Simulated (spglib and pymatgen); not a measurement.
Simulated powder pattern, Co Kα, λ = 1.79026 Å (kinematic, ideal powder, no thermal factors, no anomalous dispersion; the 14 strongest lines at most, above 1 %, up to 2θ = 90°):

```json
[
 {"2θ (°)": "16.10", "I/Imax (%)": "69"},
 {"2θ (°)": "16.39", "I/Imax (%)": "64"},
 {"2θ (°)": "20.41", "I/Imax (%)": "23"},
 {"2θ (°)": "27.91", "I/Imax (%)": "23"},
 {"2θ (°)": "30.68", "I/Imax (%)": "70"},
 {"2θ (°)": "31.56", "I/Imax (%)": "36"},
 {"2θ (°)": "31.85", "I/Imax (%)": "18"},
 {"2θ (°)": "32.11", "I/Imax (%)": "60"},
 {"2θ (°)": "32.53", "I/Imax (%)": "100"},
 {"2θ (°)": "33.13", "I/Imax (%)": "35"},
 {"2θ (°)": "38.85", "I/Imax (%)": "27"},
 {"2θ (°)": "51.18", "I/Imax (%)": "19"},
 {"2θ (°)": "53.03", "I/Imax (%)": "20"},
 {"2θ (°)": "55.17", "I/Imax (%)": "20"}
]
```

Problem. Pick the candidate that matches the pattern.
(A) NaMnFeF6, P321 (No. 150), a = b = 9.1880 Å, c = 5.1030 Å, α = β = 90.00°, γ = 120.00°
(B) Cs2NaFeF6, R-3m, hexagonal axes (No. 166), a = b = 6.3715 Å, c = 31.0507 Å, α = β = 90.00°, γ = 120.00°
(C) NaFe2PbF9, C2/c (No. 15), a = 7.4375 Å, b = 12.5577 Å, c = 7.7449 Å, α = γ = 90.00°, β = 93.35°
(D) Na2MgFeF7, Imma (No. 74), a = 7.2797 Å, b = 10.4411 Å, c = 7.5263 Å, α = β = γ = 90.00°

Solution. C, NaFe2PbF9, C2/c (No. 15), a = 7.4375 Å, b = 12.5577 Å, c = 7.7449 Å, α = γ = 90.00°, β = 93.35°

Other candidates: Na2MgFeF7, DFT-relaxed, Materials Project mp-1210436; NaMnFeF6, DFT-relaxed, Materials Project mp-1209999; Cs2NaFeF6, DFT-relaxed, Materials Project mp-504611.

Coordinates from mp-1210072 of the Materials Project (computed, not measured). (spglib and pymatgen; tolerance 0.01 Å.)
